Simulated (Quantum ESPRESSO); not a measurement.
# Collinear magnetic orders of MnAgO2 with Quantum ESPRESSO

Does MnAgO2 prefer parallel or opposed moments, or none?

Program: Quantum ESPRESSO 7.5. Level of theory: RPBE; plane waves with GBRV 1.5 PBE potentials, no spin-orbit coupling. Results are calculated unless marked as measured.

### 1. Starting point

The structure is monoclinic, space group C2/m (No. 12). The conventional cell has a = 5.548 Å, b = 2.903 Å, c = 6.349 Å, α = 90.00°, β = 101.93°, γ = 90.00°. Nearest to Mn lie 6 O at 1.94 to 2.24 Å. Nearest to Ag lie 2 O at 2.09 Å. Nearest to O lie 3 Mn at 1.94 to 2.24 Å and 1 Ag at 2.09 Å. Farther neighbours and most contacts between anions are not listed.

The cell comes from Materials Project 2023-11-01, a database of computed structures, and need not be the stable phase.

The settings of this session are cheaper than careful work needs (see the inputs), so it shows what such settings give, not the properties of the crystal.

### 2. Run 1, typed as ferro +

The signs are those of the starting moments on the seeded atoms, the atoms that are given a moment.

File pw.in:

```
&CONTROL
  calculation = 'scf'
  prefix = 'pwscf'
  outdir = './tmp'
  pseudo_dir = './pseudo'
  disk_io = 'nowf'
  tprnfor = .true.
  tstress = .true.
/
&SYSTEM
  ibrav = 0
  nat = 4
  ntyp = 3
  ecutwfc = 40
  ecutrho = 280
  nbnd = 34
  input_dft = 'rpbe'
  occupations = 'smearing'
  smearing = 'fd'
  degauss = 0.00183747
  nspin = 2
  starting_magnetization(1) = 0.3
  starting_magnetization(2) = 0
  starting_magnetization(3) = 0
/
&ELECTRONS
  conv_thr = 8d-09
  electron_maxstep = 150
  mixing_beta = 0.3
/
ATOMIC_SPECIES
Mn     54.9380 mn_pbe_v1.5.uspp.F.UPF
Ag    107.8682 ag_pbe_v1.4.uspp.F.UPF
O      15.9990 o_pbe_v1.2.uspp.F.UPF
CELL_PARAMETERS bohr
   5.2421774592   -2.7431139242    0.0000000000
   5.2421774592    2.7431139242    0.0000000000
  -2.4802965501    0.0000000000   11.7379413686
ATOMIC_POSITIONS crystal
Mn      0.5000000000    0.5000000000    0.5000000000
Ag      0.0000000000    0.0000000000    0.0000000000
O       0.1009910600    0.1009910600    0.3356169600
O       0.8990089400    0.8990089400    0.6643830400
K_POINTS automatic
4 4 2 0 0 0
```

Command:

```bash
> OMP_NUM_THREADS=1 mpirun -n 2 pw.x -nk 2 -in pw.in > pw.out
```

What it wrote:

```text
Program PWSCF v.7.5 starts

     IMPORTANT: XC functional enforced from input :
     Exchange-correlation= RPBE
                           (   1   4  44   4   0   0   0)
     Any further DFT definition will be discarded
     Please, verify this is what you really want

     Message from routine setup:
     using ibrav=0 with symmetry is DISCOURAGED, use correct ibrav instead

     K-points division:     npool     =       2
     Subspace diagonalization in iterative solution of the eigenvalue problem:

     G-vector sticks info
     --------------------
     sticks:   dense  smooth     PW     G-vecs:    dense   smooth      PW
     Sum         633     363    119                26677    11521    2169

     Using Slab Decomposition

     bravais-lattice index     =            0
     lattice parameter (alat)  =       5.9165  a.u.
     unit-cell volume          =     337.5806 (a.u.)^3
     number of atoms/cell      =            4
     number of atomic types    =            3
     number of electrons       =        46.00
     number of Kohn-Sham states=           34
     kinetic-energy cutoff     =      40.0000  Ry
     charge density cutoff     =     280.0000  Ry
     scf convergence threshold =      8.0E-09
     mixing beta               =       0.3000
     number of iterations used =            8  plain     mixing
     Exchange-correlation= RPBE
                           (   1   4  44   4   0   0   0)

     celldm(1)=   5.916511  celldm(2)=   0.000000  celldm(3)=   0.000000
     celldm(4)=   0.000000  celldm(5)=   0.000000  celldm(6)=   0.000000

     crystal axes: (cart. coord. in units of alat)
               a(1) = (   0.886025  -0.463637   0.000000 )
               a(2) = (   0.886025   0.463637   0.000000 )
               a(3) = (  -0.419216   0.000000   1.983930 )

     reciprocal axes: (cart. coord. in units 2 pi/alat)
               b(1) = (  0.564318 -1.078430  0.119244 )
               b(2) = (  0.564318  1.078430  0.119244 )
               b(3) = ( -0.000000  0.000000  0.504050 )

     PseudoPot. # 1 for Mn read from file:
     mn_pbe_v1.5.uspp.F.UPF
     Pseudo is Ultrasoft + core correction, Zval = 15.0
     Generated by new atomic code, or converted to UPF format
     Using radial grid of  859 points,  6 beta functions with:
                l(1) =   0
                l(2) =   0
                l(3) =   1
                l(4) =   1
                l(5) =   2
                l(6) =   2
     Q(r) pseudized with  8 coefficients,  rinner =    0.950   0.950   0.950
                                                       0.950   0.950

     PseudoPot. # 2 for Ag read from file:
     ag_pbe_v1.4.uspp.F.UPF
     Pseudo is Ultrasoft + core correction, Zval = 19.0
     Generated by new atomic code, or converted to UPF format
     Using radial grid of  887 points,  6 beta functions with:
                l(1) =   0
                l(2) =   0
                l(3) =   1
                l(4) =   1
                l(5) =   2
                l(6) =   2
     Q(r) pseudized with  6 coefficients,  rinner =    1.300   1.300   1.300
                                                       1.300   1.300

     PseudoPot. # 3 for O  read from file:
     o_pbe_v1.2.uspp.F.UPF
     Pseudo is Ultrasoft + core correction, Zval =  6.0
     Generated by new atomic code, or converted to UPF format
     Using radial grid of  737 points,  5 beta functions with:
                l(1) =   0
                l(2) =   0
                l(3) =   1
                l(4) =   1
                l(5) =   2
     Q(r) pseudized with  8 coefficients,  rinner =    0.900   0.900   0.900
                                                       0.900   0.900

     atomic species   valence    mass     pseudopotential
     Mn               15.00    54.93800     Mn( 1.00)
     Ag               19.00   107.86820     Ag( 1.00)
     O                 6.00    15.99900     O ( 1.00)

     Starting magnetic structure
     atomic species   magnetization
     Mn              0.300
     Ag              0.000
     O               0.000

      4 Sym. Ops., with inversion, found

   Cartesian axes

     site n.     atom                  positions (alat units)
         1        Mn     tau(   1) = (   0.6764171   0.0000000   0.9919649  )
         2        Ag     tau(   2) = (   0.0000000   0.0000000   0.0000000  )
         3        O      tau(   3) = (   0.0382652   0.0000000   0.6658405  )
         4        O      tau(   4) = (   1.3145691  -0.0000000   1.3180893  )

     number of k points=    14  Fermi-Dirac smearing, width (Ry)=  0.0018
                       cart. coord. in units 2pi/alat
        k(    1) = (   0.0000000   0.0000000   0.0000000), wk =   0.0312500
        k(    2) = (   0.0000000   0.0000000  -0.2520251), wk =   0.0312500
        k(    3) = (   0.1410795   0.2696074   0.0298109), wk =   0.1250000
        k(    4) = (   0.1410795   0.2696074  -0.2222141), wk =   0.1250000
        k(    5) = (  -0.2821590  -0.5392148  -0.0596219), wk =   0.0625000
        [... 9 further k-points ...]

     Dense  grid:    26677 G-vectors     FFT dimensions: (  32,  32,  64)

     Smooth grid:    11521 G-vectors     FFT dimensions: (  24,  24,  50)

     Check: negative core charge=   -0.000031
     Generating pointlists ...
     new r_m :   0.2552 (alat units)  1.5099 (a.u.) for type    1
     new r_m :   0.2751 (alat units)  1.6277 (a.u.) for type    2
     new r_m :   0.2552 (alat units)  1.5099 (a.u.) for type    3

     Initial potential from superposition of free atoms

     starting charge      44.9999, renormalised to      46.0000
     Starting wfcs are   34 randomized atomic wfcs

     Self-consistent Calculation

     iteration #  1     ecut=    40.00 Ry     beta= 0.30
     Davidson diagonalization with overlap
     ethr =  1.00E-02,  avg # of iterations =  5.0

     total energy              =    -570.85239377 Ry
     estimated scf accuracy    <       3.08050881 Ry

     total magnetization       =     4.04 Bohr mag/cell
     absolute magnetization    =     4.19 Bohr mag/cell

     iteration #  2     ecut=    40.00 Ry     beta= 0.30
     Davidson diagonalization with overlap
     ethr =  6.70E-03,  avg # of iterations =  2.0

     total energy              =    -571.52237816 Ry
     estimated scf accuracy    <       0.51594276 Ry

     total magnetization       =     3.58 Bohr mag/cell
     absolute magnetization    =     3.79 Bohr mag/cell

     iteration #  3     ecut=    40.00 Ry     beta= 0.30
     Davidson diagonalization with overlap
     ethr =  1.12E-03,  avg # of iterations =  2.0

     total energy              =    -571.61487702 Ry
     estimated scf accuracy    <       0.08489472 Ry

     total magnetization       =     3.94 Bohr mag/cell
     absolute magnetization    =     4.03 Bohr mag/cell

     [... further iterations left out ...]

     iteration #  9     ecut=    40.00 Ry     beta= 0.30
     Davidson diagonalization with overlap
     ethr =  2.72E-08,  avg # of iterations =  2.0

     negative rho (up, down):  0.000E+00 3.608E-04

     total energy              =    -571.63578211 Ry
     estimated scf accuracy    <       0.00000225 Ry

     total magnetization       =     3.94 Bohr mag/cell
     absolute magnetization    =     4.00 Bohr mag/cell

     iteration # 10     ecut=    40.00 Ry     beta= 0.30
     Davidson diagonalization with overlap
     ethr =  4.89E-09,  avg # of iterations =  2.0

     negative rho (up, down):  0.000E+00 3.566E-04

     total energy              =    -571.63578330 Ry
     estimated scf accuracy    <       0.00000057 Ry

     total magnetization       =     3.94 Bohr mag/cell
     absolute magnetization    =     4.00 Bohr mag/cell

     iteration # 11     ecut=    40.00 Ry     beta= 0.30
     Davidson diagonalization with overlap
     ethr =  1.25E-09,  avg # of iterations =  2.0

     negative rho (up, down):  0.000E+00 3.569E-04

     total energy              =    -571.63578395 Ry
     estimated scf accuracy    <       0.00000003 Ry

     total magnetization       =     3.94 Bohr mag/cell
     absolute magnetization    =     4.00 Bohr mag/cell

     iteration # 12     ecut=    40.00 Ry     beta= 0.30
     Davidson diagonalization with overlap
     ethr =  7.45E-11,  avg # of iterations =  2.0

     negative rho (up, down):  0.000E+00 3.570E-04

     Magnetic moment per site  (integrated on atomic sphere of radius R)
     atom   1 (R=0.255)  charge= 11.8849  magn=  3.2047
     atom   2 (R=0.275)  charge= 15.4805  magn=  0.0103
     atom   3 (R=0.255)  charge=  5.3530  magn=  0.0573
     atom   4 (R=0.255)  charge=  5.3530  magn=  0.0573

     End of self-consistent calculation

     [... lines left out ...]
     the Fermi energy is    12.6435 ev

!    total energy              =    -571.63578421 Ry
     estimated scf accuracy    <          7.9E-09 Ry
     smearing contrib. (-TS)   =      -0.00007059 Ry
     internal energy E=F+TS    =    -571.63571362 Ry

     The total energy is F=E-TS. E is the sum of the following terms:
     one-electron contribution =    -284.72696590 Ry
     hartree contribution      =     164.01987578 Ry
     xc contribution           =     -70.47544647 Ry
     ewald contribution        =    -380.45317703 Ry

     total magnetization       =     3.94 Bohr mag/cell
     absolute magnetization    =     4.00 Bohr mag/cell

     convergence has been achieved in  12 iterations

     negative rho (up, down):  0.000E+00 3.570E-04

     Forces acting on atoms (cartesian axes, Ry/au):

     atom    1 type  1   force =     0.00000000    0.00000000    0.00000000
     atom    2 type  2   force =     0.00000000    0.00000000    0.00000000
     atom    3 type  3   force =     0.00398362   -0.00000000    0.00560195
     atom    4 type  3   force =    -0.00398362    0.00000000   -0.00560195

     Total force =     0.009721     Total SCF correction =     0.000098

     Computing stress (Cartesian axis) and pressure

     negative rho (up, down):  0.000E+00 3.570E-04
          total   stress  (Ry/bohr**3)                   (kbar)     P=       82.78
   0.00045320  -0.00000000  -0.00001239           66.67       -0.00       -1.82
  -0.00000000   0.00048546  -0.00000000           -0.00       71.41       -0.00
  -0.00001239  -0.00000000   0.00074957           -1.82       -0.00      110.27

=------------------------------------------------------------------------------=
   JOB DONE.
=------------------------------------------------------------------------------=
```

It took 18 s on 2 MPI ranks of Arm Neoverse V2, shared host; peak memory 0.2 GiB; 35 s of CPU time.

Spin moment in the atom's sphere by atom:

```csv
atom,spin moment in the atom's sphere (μB)
Mn1,3.20
Ag2,0.01
O3,0.06
O4,0.06
```

This step gave:

```yaml
smearing_term_ts: 9.60e-4 eV
pressure: 8.278 GPa
magnetization: 3.938 μB
absolute_magnetization: 3.996 μB
final_state: ferromagnetic
```

Spin density in the ac plane of the conventional cell at fractional y = 0.000, with atoms of Mn and Ag and O within 0.2 Å of it.

Ten even steps from '_' (0.0 e/Å³) to '@' (5.8 e/Å³), each cell a mean:
```
______________________________
______________________________
______________________________
______________________________
______________________________
______________________________
______________....____________
____________::##**..__________
____________++@@##..__________
____________::++::____________
______________________________
______________________________
______________________________
______________________________
______________________________
______________________________
______________________________
```
Columns run along a (5.5 Å), rows up along c (6.3 Å), edges of the conventional cell, whose origin can differ from the input's. Atoms in or near the plane, at fractional coordinates: Mn at (0.50, 0.50), Ag at (0.00, 0.00), O at (0.10, 0.34), O at (0.90, 0.66).

Valence density in the ac plane of the conventional cell at fractional y = 0.000, with atoms of Mn and Ag and O within 0.2 Å of it. It is the smooth field of the valence electrons, not physical close to the nuclei.

Ten steps, logarithmic in the rise over the least value, from '_' (0 e/Å³) to '@' (14 e/Å³), each cell a mean:
```
@@%%==..____......____..--##@@
##++::________________..--++##
--::____________________::--==
--..__________________..--====
==::__________________::++####
++::________..::::....==##%%##
--..______..--****==::--**##**
::....__..--##@@@@**::::====--
::::::::::==@@@@@@**::....::..
==++++==::==##@@##--..____..::
**%%##++::::--==--..______..--
##%%##==::........________..--
++**++--..________________..--
----::..__________________..::
++==--..__________________::==
@@%%++::______....______::++%%
@@@@++::____........__..--##@@
```
Columns run along a (5.5 Å), rows up along c (6.3 Å), edges of the conventional cell, whose origin can differ from the input's. Atoms in or near the plane, at fractional coordinates: Mn at (0.50, 0.50), Ag at (0.00, 0.00), O at (0.10, 0.34), O at (0.90, 0.66).

(Continued in part 2 of 3.)

[Logs and program files are shortened in this print: banners, set-up blocks, solver, clock and traceback lines can be left out without a mark of their own.]

[Logs are printed without paths, hosts, clocks, repeated set-up lines and the standing remarks that a program may print on its own settings, such as how far it seeks lower states.]

[Hosts, paths, dates, database ids (printed as entryN), source tags and the programs' standing remarks are cut or masked in the printed files.]

[Where a cell is said to come from a database of computed structures, the database is the Materials Project.]
